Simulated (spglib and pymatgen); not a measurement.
**Bi₂O₃ in Pccn**

Space group Pccn (No. 56); a = 5.055 Å, b = 12.634 Å, c = 5.569 Å, α = β = γ = 90.00°

```csv
atom,site,symmetry,x,y,z
Bi,8e,1,0.0386,0.1261,0.1815
O,8e,1,0.3868,0.0584,0.3234
O,4c,..2,0.2500,0.2500,0.4804
```

### Question
Generate every atomic position in the conventional cell.

### Answer
20 atoms, in fractional coordinates:

```csv
atom,x,y,z
Bi,0.0386,0.1261,0.1815
Bi,0.0386,0.3739,0.6815
Bi,0.4614,0.1261,0.6815
Bi,0.4614,0.3739,0.1815
Bi,0.5386,0.6261,0.8185
Bi,0.5386,0.8739,0.3185
Bi,0.9614,0.6261,0.3185
Bi,0.9614,0.8739,0.8185
O,0.1132,0.0584,0.8234
O,0.1132,0.4416,0.3234
O,0.3868,0.0584,0.3234
O,0.3868,0.4416,0.8234
O,0.6132,0.5584,0.1766
O,0.6132,0.9416,0.6766
O,0.8868,0.5584,0.6766
O,0.8868,0.9416,0.1766
O,0.2500,0.2500,0.4804
O,0.2500,0.2500,0.9804
O,0.7500,0.7500,0.0196
O,0.7500,0.7500,0.5196
```

Structure: Materials Project mp-556549, relaxed with DFT. Worked out with spglib and pymatgen to 0.01 Å.
